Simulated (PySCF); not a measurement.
Gas-phase reaction: AlHCl₂ + AlCl → AlCl₃ + AlH

Energies from PySCF, thermal terms from the rigid-rotor harmonic-oscillator model, ideal gas at 1 bar. † marks an energy on the PBE0/def2-TZVP geometry and frequencies; other levels use their own. CCSD(T) freezes the core. All species are closed-shell singlets. B3LYP is the form with VWN-RPA correlation. AlHCl₂: computed as isolated molecules; such fragments, hydroxides, amides, oligomers or adducts are transient or little studied in the gas. CCSD(T) isn't extrapolated to the basis-set limit; its ΔH°(298 K) is 67.5 kJ in def2-SVP and 69.4 kJ in def2-TZVPP. The harmonic model lacks anharmonicity and excited electronic states, which grow with temperature; levels with a mode under 35 cm⁻¹ are left out.

```csv
level,"ΔE electronic, kJ","ΔH°(298 K), kJ","ΔS°(298 K), J/K","ΔG°(1800 K), kJ"
B3LYP/def2-TZVP†,83,79,-15,102
BLYP/def2-TZVP†,86,82,-15,104
CCSD(T)/def2-SVP†,72,67,-15,90
CCSD(T)/def2-TZVPP†,74,69,-15,92
M06-2X/def2-TZVP†,81,77,-15,99
PBE/def2-SVP,83,79,-15,100
PBE/def2-TZVP†,84,80,-15,103
PBE0/def2-QZVP†,81,77,-15,99
PBE0/def2-SVP†,80,76,-15,98
PBE0/def2-TZVP,81,76,-15,99
r2SCAN/def2-TZVP†,80,75,-15,98
```
ΔH° is lowest at CCSD(T)/def2-SVP† and highest at BLYP/def2-TZVP†. No reference value is set beside these.
